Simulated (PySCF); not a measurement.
Gas-phase reaction: 2 Si₂O(OH)₆ + Si₂O₂ + 2 O → 6 SiO(OH)₂

Computed with PySCF and rigid-rotor harmonic-oscillator thermochemistry at 1 bar. † marks an energy on the PBE0/def2-TZVP geometry and frequencies; other levels use their own. CCSD(T) freezes the core. 6-31G* has spherical d functions here. Open shells (unrestricted): O (multiplicity 3, electronic degeneracy 9); the rest are closed-shell singlets. Spin-orbit splitting is ignored; it lowers the true energy and changes the entropy of O. B3LYP is the form with VWN-RPA correlation. No R ln 2 is added for the mirror-image form of Si₂O(OH)₆. Si₂O(OH)₆, Si₂O₂, SiO(OH)₂: computed as isolated molecules; such fragments, hydroxides, amides, oligomers or adducts are transient or little studied in the gas. CCSD(T) isn't extrapolated to the basis-set limit. The harmonic model lacks anharmonicity and excited electronic states, which grow with temperature; levels with a mode under 35 cm⁻¹ are left out. Internal rotation in Si₂O(OH)₆, SiO(OH)₂ is treated as a harmonic vibration of one conformer, which makes the entropy rough.

ΔH° and ΔS° at 298 K: B3LYP/6-31G* 62 kJ, 278 J/K; B3LYP/def2-TZVP† -63 kJ, 253 J/K; CCSD(T)/def2-SVP† 178 kJ, 253 J/K; HF/6-31G* 640 kJ, 248 J/K.

Question: With the heat capacities included, give log10 K (1 bar) at 800, 1200, 1400, 1800, 2000 K from B3LYP/6-31G*, B3LYP/def2-TZVP†, CCSD(T)/def2-SVP†, HF/6-31G*.

Answer: 
| T (K) | B3LYP/6-31G* | B3LYP/def2-TZVP† | CCSD(T)/def2-SVP† | HF/6-31G* |
|---|---|---|---|---|
| 800 | 9.7 | 16.4 | 0.6 | -29.8 |
| 1200 | 10.4 | 14.3 | 3.8 | -16.6 |
| 1400 | 10.5 | 13.6 | 4.6 | -12.9 |
| 1800 | 10.5 | 12.6 | 5.6 | -8.2 |
| 2000 | 10.5 | 12.2 | 5.9 | -6.5 |
